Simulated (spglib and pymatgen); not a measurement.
Space group Pm-3m (No. 221); a = b = c = 5.140 Å, α = β = γ = 90.00°

```tsv
atom	site	symmetry	x	y	z
Pm	1a	m-3m	0.0000	0.0000	0.0000
Sm	3c	4/mm.m	0.0000	0.5000	0.5000
```

Expand the sites to the full conventional cell.

4 atoms, in fractional coordinates:

```
atom       x       y       z
----  ------  ------  ------
Pm    0.0000  0.0000  0.0000
Sm    0.0000  0.5000  0.5000
Sm    0.5000  0.0000  0.5000
Sm    0.5000  0.5000  0.0000
```

Structure: Materials Project mp-1186640, relaxed with DFT. (spglib and pymatgen; tolerance 0.01 Å.)
